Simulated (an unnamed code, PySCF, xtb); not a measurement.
Breaking a bond: C2, singlet. Each curve is given relative to its own lowest point near equilibrium.

| R / Å | A | B | C |
|---|---|---|---|
| 0.92 | 904.1 | 644.3 | 960.3 |
| 0.99 | 480.8 | 278.8 | 522.4 |
| 1.08 | 171.6 | 54.0 | 197.0 |
| 1.13 | 78.7 | 8.3 | 96.2 |
| 1.17 | 33.6 | 0.0 | 45.3 |
| 1.23 | 2.6 | 21.8 | 6.5 |
| 1.25 | 0.0 | 36.1 | 1.5 |
| 1.28 | 1.9 | 62.6 | 0.0 |
| 1.33 | 17.7 | 117.3 | 10.4 |
| 1.35 | 27.5 | 141.9 | 18.2 |
| 1.45 | 96.5 | 279.7 | 77.6 |
| 1.55 | 183.1 | 426.8 | — |
| 1.71 | 325.9 | 605.5 | — |
| 1.89 | 467.4 | 747.0 | — |
| 2.06 | 575.0 | 873.0 | — |
| 2.22 | 655.2 | 975.4 | — |
| 2.53 | 767.0 | 1123.6 | — |
| 2.77 | 825.9 | 1199.1 | — |
| 3.05 | 874.2 | 1254.9 | — |

Energies in kJ/mol.

Q: Match the curves with the methods xtb with GFN1-xTB; SC NEVPT2 on CASSCF(8,8)/cc-pVDZ, frozen core (unnamed code); restricted B3LYP/6-31G*, spherical d in PySCF 2.14.0.

A: A is RKS-B3LYP/6-31G*; B is GFN1-xTB; C is NEVPT2.

Dashes: no converged value, or the column stops at the first point that the program doubted or that broke a chosen test of continuity, which isn't proof of a fault.

The scan ran from 0.92 to 4.98 Å; beyond the distances shown full CI changes its symmetry label. The restricted form behind RKS-B3LYP/6-31G* keeps the bonding electrons paired and can't separate into open-shell fragments.
